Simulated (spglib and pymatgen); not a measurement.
**Ba6Ti5PtO18 in P3m1**

Space group P3m1 (No. 156); a = 5.7913 Å, b = 5.7913 Å, c = 14.2470 Å, α = 90.00°, β = 90.00°, γ = 120.00°

| atom | site | symmetry | x | y | z |
|---|---|---|---|---|---|
| Ba | 1a | 3m. | 0.0000 | 0.0000 | 0.5939 |
| Ba | 1c | 3m. | 0.6667 | 0.3333 | 0.4031 |
| Ba | 1c | 3m. | 0.6667 | 0.3333 | 0.0906 |
| Ba | 1a | 3m. | 0.0000 | 0.0000 | 0.9015 |
| Ba | 1b | 3m. | 0.3333 | 0.6667 | 0.7476 |
| Ba | 1b | 3m. | 0.3333 | 0.6667 | 0.2475 |
| Ti | 1b | 3m. | 0.3333 | 0.6667 | 0.4946 |
| Ti | 1b | 3m. | 0.3333 | 0.6667 | 0.9917 |
| Ti | 1c | 3m. | 0.6667 | 0.3333 | 0.6481 |
| Ti | 1c | 3m. | 0.6667 | 0.3333 | 0.8381 |
| Ti | 1a | 3m. | 0.0000 | 0.0000 | 0.1454 |
| Pt | 1a | 3m. | 0.0000 | 0.0000 | 0.3423 |
| O | 3d | .m. | 0.5006 | 0.0011 | 0.5849 |
| O | 3d | .m. | 0.1711 | 0.3422 | 0.4255 |
| O | 3d | .m. | 0.1659 | 0.3319 | 0.0819 |
| O | 3d | .m. | 0.0058 | 0.5029 | 0.9221 |
| O | 3d | .m. | 0.3682 | 0.1841 | 0.7539 |
| O | 3d | .m. | 0.3025 | 0.1512 | 0.2502 |

Problem. Decompose the zone-centre vibrations into irreducible representations and say which are IR or Raman active.

Solution. Point group 3m, 30 atoms in the primitive cell, 90 modes. Γ = 24A1 + 6A2 + 30E. Acoustic: A1 + E. IR active: 23A1 + 29E. Raman active: 23A1 + 29E. Silent: 6A2. (Labels as in phonopy's character tables, standard setting.)

Problem. State what symmetry allows for the dielectric, piezoelectric and elastic tensors.

Solution. 
* **Point group**: 3m
* **Centre of inversion**: no
* **Chiral (Sohncke) group**: no
* **Spontaneous polarisation**: allowed, components z
* **Dielectric tensor**: 2 independent; non-zero ε11, ε22, ε33
* **Piezoelectric tensor**: 4 independent; non-zero d15, d16, d21, d22, d24, d31, d32, d33
* **Elastic tensor**: 6 independent; non-zero C11, C12, C13, C14, C22, C23, C24, C33, C44, C55, C56, C66

(Cartesian frame: a along x, b in the xy plane; Voigt indices.)

The structure is the DFT-relaxed one (GGA, GGA+U or r2SCAN) of Materials Project entry mp-1228124. By spglib and pymatgen, symprec 0.01 Å.
